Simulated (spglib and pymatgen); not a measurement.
Space group Cmcm (No. 63); a = 4.1224 Å, b = 16.5816 Å, c = 4.2052 Å, α = β = γ = 90.00°

```tsv
atom	site	symmetry	x	y	z
Ho	4c	m2m	0.0000	0.1083	0.2500
Fe	4c	m2m	0.0000	0.3190	0.2500
Ge	4c	m2m	0.0000	0.4551	0.2500
Ge	4c	m2m	0.0000	0.7483	0.2500
```

Q: Decompose the zone-centre vibrations into irreducible representations and say which are IR or Raman active.

A: Point group mmm, 8 atoms in the primitive cell, 24 modes. Γ = 4Ag + 4B1g + 4B3g + 4B1u + 4B2u + 4B3u. Acoustic: B1u + B2u + B3u. IR active: 3B1u + 3B2u + 3B3u. Raman active: 4Ag + 4B1g + 4B3g. Silent: none. (Labels as in phonopy's character tables, standard setting.)

Q: Can this crystal be polar, piezoelectric or chiral, and how many independent tensor components has it?

A: 
```
Property                                                                                Value
------------------------  -------------------------------------------------------------------
Point group                                                                               mmm
Centre of inversion                                                                       yes
Chiral (Sohncke) group                                                                     no
Spontaneous polarisation                                                            forbidden
Dielectric tensor                                       3 independent; non-zero ε11, ε22, ε33
Piezoelectric tensor                                                                 all zero
Elastic tensor            9 independent; non-zero C11, C12, C13, C22, C23, C33, C44, C55, C66
```

(Cartesian frame: a along x, b in the xy plane; Voigt indices.)

Coordinates from mp-1080783 of the Materials Project (computed, not measured). By spglib and pymatgen, symprec 0.01 Å.
